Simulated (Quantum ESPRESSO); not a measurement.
BaH4O3, space group Pmc2₁ (No. 26):

```
CELL_PARAMETERS angstrom
      3.93115     0.00000     0.00000
      0.00000     6.28137     0.00000
      0.00000     0.00000     6.89446
ATOMIC_POSITIONS crystal
  Ba 0.00000 0.64752 0.75301
  Ba 0.00000 0.35248 0.25301
  H  0.50000 0.30261 0.61051
  H  0.50000 0.69739 0.11051
  H  0.50000 0.98570 0.58371
  H  0.50000 0.01430 0.08371
  H  0.20064 0.12486 0.80989
  H  0.79936 0.87514 0.30989
  H  0.79936 0.12486 0.80989
  H  0.20064 0.87514 0.30989
  O  0.00000 0.20394 0.86466
  O  0.00000 0.79606 0.36466
  O  0.50000 0.56590 0.03659
  O  0.50000 0.43410 0.53659
  O  0.50000 0.97244 0.72364
  O  0.50000 0.02756 0.22364
```
The geometry is a computed Materials Project entry, not a measured one. It is BaH4O3 in Pmc2₁; whether this form has been observed was not checked. Stability against distortions was not tested. Forces on the atoms reach 0.35 eV/Å at this level.

| site | Wyckoff letter | site symmetry |
|---|---|---|
| Ba | a | m |
| H1 | b | m |
| H2 | b | m |
| H3 | c | 1 |
| O1 | a | m |
| O2 | b | m |
| O3 | b | m |

Cores are frozen. Against all-electron runs on small test molecules, this scheme's |Vzz| missed by −3 to +1 % on H, −2 to +6 % on O. Ba had no test against all-electron runs. Spin–orbit coupling is left out, a limit on Ba.

Task: Where does symmetry force the field gradient to vanish or to be axial, and what does PBE PAW (JTH datasets; density from pw.x of a modified build of Quantum ESPRESSO, gradients reconstructed from it by a script) give?

Result: 
```json
[
 {"site": "Ba", "by symmetry": "η is free", "Vzz (a.u.)": "0.908", "η_Q": "0.52"},
 {"site": "H1", "by symmetry": "η is free", "Vzz (a.u.)": "0.445", "η_Q": "0.00"},
 {"site": "H2", "by symmetry": "η is free", "Vzz (a.u.)": "0.456", "η_Q": "0.01"},
 {"site": "H3", "by symmetry": "η is free", "Vzz (a.u.)": "0.264", "η_Q": "0.12"},
 {"site": "O1", "by symmetry": "η is free", "Vzz (a.u.)": "-1.072", "η_Q": "0.86"},
 {"site": "O2", "by symmetry": "η is free", "Vzz (a.u.)": "1.271", "η_Q": "0.05"},
 {"site": "O3", "by symmetry": "η is free", "Vzz (a.u.)": "1.316", "η_Q": "0.04"}
]
```
